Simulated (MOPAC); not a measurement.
Input for MOPAC: AM1 on CH6AlNO (SMILES C[O][AlH][NH2]).

```
AM1 1SCF PRECISE CHARGE=0 THREADS=1
CH6AlNO

C     -1.76975903 1    -0.08541399 1     0.16710836 1
O     -0.79860838 1     0.66549810 1    -0.51336186 1
Al     0.88665923 1     0.68706241 1    -0.62156047 1
N      1.86791555 1    -0.46988550 1     0.29100723 1
H     -2.38157565 1     0.57132246 1     0.79271730 1
H     -1.33188188 1    -0.85565761 1     0.81356018 1
H     -2.43086268 1    -0.58254242 1    -0.54909599 1
H      1.56033086 1     1.75428867 1    -1.54825480 1
H      2.87528477 1    -0.49650768 1     0.26020362 1
H      1.52249722 1    -1.18816442 1     0.90767642 1
```

It printed:

```
*******************************************************************************
 **                                                                           **
 **                              MOPAC v23.2.5                                **
 **                                                                           **
 *******************************************************************************
 ** MOPAC's Digital Object Identifier: https://doi.org/10.5281/zenodo.6511958 **
 **                                                                           **
 ** Please cite the open-source release paper for use of this MOPAC version:  **
 ** J. E. Moussa and J. J. P. Stewart (2026)                                  **
 ** MOPAC: An open-source semiempirical molecular orbital program             **
 ** J. Open Source Softw., 11(119), 8025, https://doi.org/10.21105/joss.08025 **
 *******************************************************************************

                              AM1 CALCULATION RESULTS

 *******************************************************************************
 *  AM1        - The AM1 Hamiltonian to be used
 *
 *
 *
 *                 CHARGE ON SYSTEM = 0
 *
 *
 *
 *  PRECISE    - TIGHTER CRITERIA TO BE USED
 *  1SCF       - DO 1 SCF AND THEN STOP
 *  THREADS=1  - MULTI-THREADING NOT USED
 *  T=         - A TIME OF 172800.0 SECONDS REQUESTED
 *  DUMP=N     - RESTART FILE WRITTEN EVERY 7200.0 SECONDS REQUESTED
 *******************************************************************************
AM1 1SCF PRECISE CHARGE=0 THREADS=1
 CH6AlNO

   ATOM   CHEMICAL          X               Y               Z
  NUMBER   SYMBOL      (ANGSTROMS)     (ANGSTROMS)     (ANGSTROMS)

     1       C         -1.76975903  *  -0.08541399  *   0.16710836  *
     2       O         -0.79860838  *   0.66549810  *  -0.51336186  *
     3      Al          0.88665923  *   0.68706241  *  -0.62156047  *
     4       N          1.86791555  *  -0.46988550  *   0.29100723  *
     5       H         -2.38157565  *   0.57132246  *   0.79271730  *
     6       H         -1.33188188  *  -0.85565761  *   0.81356018  *
     7       H         -2.43086268  *  -0.58254242  *  -0.54909599  *
     8       H          1.56033086  *   1.75428867  *  -1.54825480  *
     9       H          2.87528477  *  -0.49650768  *   0.26020362  *
    10       H          1.52249722  *  -1.18816442  *   0.90767642  *



          CARTESIAN COORDINATES

    NO.       ATOM           X           Y           Z

     1         C         -1.7698     -0.0854      0.1671
     2         O         -0.7986      0.6655     -0.5134
     3        Al          0.8867      0.6871     -0.6216
     4         N          1.8679     -0.4699      0.2910
     5         H         -2.3816      0.5713      0.7927
     6         H         -1.3319     -0.8557      0.8136
     7         H         -2.4309     -0.5825     -0.5491
     8         H          1.5603      1.7543     -1.5483
     9         H          2.8753     -0.4965      0.2602
    10         H          1.5225     -1.1882      0.9077

  H: (AM1): M.J.S. DEWAR ET AL, J. AM. CHEM. SOC. 107 3902-3909 (1985)
  C: (AM1): M.J.S. DEWAR ET AL, J. AM. CHEM. SOC. 107 3902-3909 (1985)
  N: (AM1): M.J.S. DEWAR ET AL, J. AM. CHEM. SOC. 107 3902-3909 (1985)
  O: (AM1): M.J.S. DEWAR ET AL, J. AM. CHEM. SOC. 107 3902-3909 (1985)
 Al: (AM1): M. J. S. Dewar, A. J. Holder, Organometallics, 9, 508-511 (1990).

           Empirical Formula: C H6 N O Al  =    10 atoms



      MOLECULAR POINT GROUP   :   Cs


      RHF CALCULATION, NO. OF DOUBLY OCCUPIED LEVELS = 12


 -------------------------------------------------------------------------------
 AM1 1SCF PRECISE CHARGE=0 THREADS=1
 CH6AlNO



     1SCF WAS SPECIFIED, SO BFGS WAS NOT USED
     SCF FIELD WAS ACHIEVED


                              AM1 CALCULATION
                                                       MOPAC v23.2.5 Linux




          FINAL HEAT OF FORMATION =        -77.69449 KCAL/MOL =    -325.07376 KJ/MOL


          COSMO AREA              =        118.63 SQUARE ANGSTROMS
          COSMO VOLUME            =        104.94 CUBIC ANGSTROMS

          IONIZATION POTENTIAL    =          9.749529 EV
          HOMO LUMO ENERGIES (EV) =         -9.750  0.644
          NO. OF FILLED LEVELS    =         12
          MOLECULAR WEIGHT        =         75.0460         POINT GROUP:  Cs

          MOLECULAR DIMENSIONS (Angstroms)

            Atom       Atom       Distance
            H     9    H     5     5.39059
            H    10    H     8     3.82087
            H     5    H     7     1.74249


          SCF CALCULATIONS        =          1





   ATOM   CHEMICAL          X               Y               Z
  NUMBER   SYMBOL      (ANGSTROMS)     (ANGSTROMS)     (ANGSTROMS)

     1       C         -1.76975903  *  -0.08541399  *   0.16710836  *
     2       O         -0.79860838  *   0.66549810  *  -0.51336186  *
     3      Al          0.88665923  *   0.68706241  *  -0.62156047  *
     4       N          1.86791555  *  -0.46988550  *   0.29100723  *
     5       H         -2.38157565  *   0.57132246  *   0.79271730  *
     6       H         -1.33188188  *  -0.85565761  *   0.81356018  *
     7       H         -2.43086268  *  -0.58254242  *  -0.54909599  *
     8       H          1.56033086  *   1.75428867  *  -1.54825480  *
     9       H          2.87528477  *  -0.49650768  *   0.26020362  *
    10       H          1.52249722  *  -1.18816442  *   0.90767642  *

                             CARTESIAN COORDINATES

   1    C       -1.769759030    -0.085413990     0.167108360
   2    O       -0.798608380     0.665498100    -0.513361860
   3   Al        0.886659230     0.687062410    -0.621560470
   4    N        1.867915550    -0.469885500     0.291007230
   5    H       -2.381575650     0.571322460     0.792717300
   6    H       -1.331881880    -0.855657610     0.813560180
   7    H       -2.430862680    -0.582542420    -0.549095990
   8    H        1.560330860     1.754288670    -1.548254800
   9    H        2.875284770    -0.496507680     0.260203620
  10    H        1.522497220    -1.188164420     0.907676420


           Empirical Formula: C H6 N O Al  =    10 atoms



      MOLECULAR POINT GROUP   :   Cs


                  EIGENVALUES
 -36.73712 -31.48061 -26.89872 -17.11359 -16.06303 -15.40133 -15.23799 -14.42688
 -11.53739 -11.10154 -10.89526  -9.74953   0.64366   0.95254   2.23523   3.03611
   4.53664   4.69396   4.94596   5.56110   6.21179   6.56237


              NET ATOMIC CHARGES AND DIPOLE CONTRIBUTIONS

  ATOM NO.   TYPE          CHARGE      No. of ELECS.   s-Pop       p-Pop
    1          C           0.017010        3.9830     1.21493     2.76806
    2          O          -0.477316        6.4773     1.82078     4.65654
    3         Al           0.567412        2.4326     0.93833     1.49426
    4          N          -0.559350        5.5594     1.50385     4.05550
    5          H           0.060782        0.9392     0.93922
    6          H           0.028055        0.9719     0.97194
    7          H           0.059843        0.9402     0.94016
    8          H          -0.036734        1.0367     1.03673
    9          H           0.173031        0.8270     0.82697
   10          H           0.167267        0.8327     0.83273
 DIPOLE           X         Y         Z       TOTAL
 POINT-CHG.     0.848    -0.191     0.117     0.877
 HYBRID        -0.162    -1.272     1.070     1.670
 SUM            0.686    -1.462     1.187     2.005


          ATOMIC ORBITAL ELECTRON POPULATIONS

     Atom    s        px        py        pz
    1  C   1.21493   0.89124   0.93208   0.94475
    2  O   1.82078   1.35670   1.62857   1.67127
    3 Al   0.93833   0.48257   0.52943   0.48226
    4  N   1.50385   1.11954   1.41080   1.52517
    5  H   0.93922
    6  H   0.97194
    7  H   0.94016
    8  H   1.03673
    9  H   0.82697
   10  H   0.83273

 **********************
 *                    *
 * JOB ENDED NORMALLY *
 *                    *
 **********************




 == MOPAC DONE ==
```

The run finished.

Cost: about 0.07 core-seconds (a rough figure).
